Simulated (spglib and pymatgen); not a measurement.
**TaTiAlC in P-3m1**

```cif
data_C2Al2Ta2Ti2
_chemical_formula_sum 'Ti2 Ta2 Al2 C2'
_space_group_name_H-M_alt 'P-3m1'
_space_group_IT_number 164
_space_group_name_Hall '-P 3 2"'
_cell_length_a 3.08782
_cell_length_b 3.08782
_cell_length_c 13.83835
_cell_angle_alpha 90.000
_cell_angle_beta 90.000
_cell_angle_gamma 120.000
loop_
_atom_site_label
_atom_site_type_symbol
_atom_site_symmetry_multiplicity
_atom_site_Wyckoff_symbol
_atom_site_fract_x
_atom_site_fract_y
_atom_site_fract_z
_atom_site_occupancy
Ti1 Ti 2 d 0.33333 0.66667 0.08281 1
Ta1 Ta 2 d 0.33333 0.66667 0.40956 1
Al1 Al 2 d 0.66667 0.33333 0.24560 1
C1 C 1 b 0.00000 0.00000 0.50000 1
C2 C 1 a 0.00000 0.00000 0.00000 1
```

Question: Do the factor-group analysis of the Γ-point phonons.

Answer: Point group -3m, 8 atoms in the primitive cell, 24 modes. Γ = 3A1g + 3Eg + 5A2u + 5Eu. Acoustic: A2u + Eu. IR active: 4A2u + 4Eu. Raman active: 3A1g + 3Eg. Silent: none. (Labels as in phonopy's character tables, standard setting.)

Structure: Materials Project mp-1217909, relaxed with DFT. Analysis: spglib and pymatgen, 0.01 Å.
